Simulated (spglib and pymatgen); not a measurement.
Here is the system:

```
Sm3InS6
1.0
   13.70962     0.00000     0.00000
    0.00000    16.65110     0.00000
    0.00000     0.00000     3.92099
Sm In S
12 4 24
Cartesian
  9.44182   5.89615   1.96049
  4.26780  10.75495   1.96049
  2.58701   2.42940   0.00000
 11.12261  14.22170   0.00000
 10.25754   1.76835   0.00000
  3.45208  14.88275   0.00000
  3.40273   6.55720   1.96049
 10.30689  10.09390   1.96049
 13.15575   4.61235   0.00000
  0.55387  12.03875   0.00000
  6.30094   3.71320   1.96049
  7.40868  12.93790   1.96049
  6.85481   0.00000   0.00000
  0.00000   8.32555   1.96049
  6.85481   8.32555   0.00000
  0.00000   0.00000   1.96049
 13.42035   1.72172   0.00000
  0.28927  14.92938   0.00000
  6.56554   6.60383   1.96049
  7.14408  10.04727   1.96049
  9.45415   7.99419   0.00000
  4.25547   8.65691   0.00000
  2.59934   0.33136   1.96049
 11.11028  16.31974   1.96049
 12.17140   6.41400   1.96049
  1.53822  10.23710   1.96049
  5.31659   1.91155   0.00000
  8.39303  14.73955   0.00000
  8.37932   4.21439   0.00000
  5.33030  12.43671   0.00000
  1.52451   4.11116   1.96049
 12.18511  12.53994   1.96049
 12.41406   9.72424   0.00000
  1.29556   6.92686   0.00000
  5.55925  15.25241   1.96049
  8.15037   1.39869   1.96049
  9.35270  11.88389   0.00000
  4.35692   4.76721   0.00000
  2.49789  13.09276   1.96049
 11.21173   3.55834   1.96049
```

Determine the space group and list the independent atoms.

Orthorhombic, point group mmm, Pearson symbol oP40; the primitive cell holds 40 atoms. Sites, in one of the equivalent choices of origin:

Space group Pnnm (No. 58); a = 13.7096 Å, b = 16.6511 Å, c = 3.9210 Å, α = β = γ = 90.00°

```csv
atom,site,symmetry,x,y,z
Sm,4g,..m,0.1887,0.1459,0.0000
Sm,4g,..m,0.7482,0.1062,0.0000
Sm,4g,..m,0.0404,0.7230,0.0000
In,2d,..2/m,0.5000,0.0000,0.0000
In,2b,..2/m,0.0000,0.0000,0.5000
S,4g,..m,0.0211,0.8966,0.0000
S,4g,..m,0.1896,0.0199,0.5000
S,4g,..m,0.3878,0.1148,0.0000
S,4g,..m,0.1112,0.2469,0.5000
S,4g,..m,0.0945,0.4160,0.0000
S,4g,..m,0.3178,0.2863,0.0000
```

Coordinates from mp-21604 of the Materials Project (computed, not measured). Worked out with spglib and pymatgen to 0.01 Å.
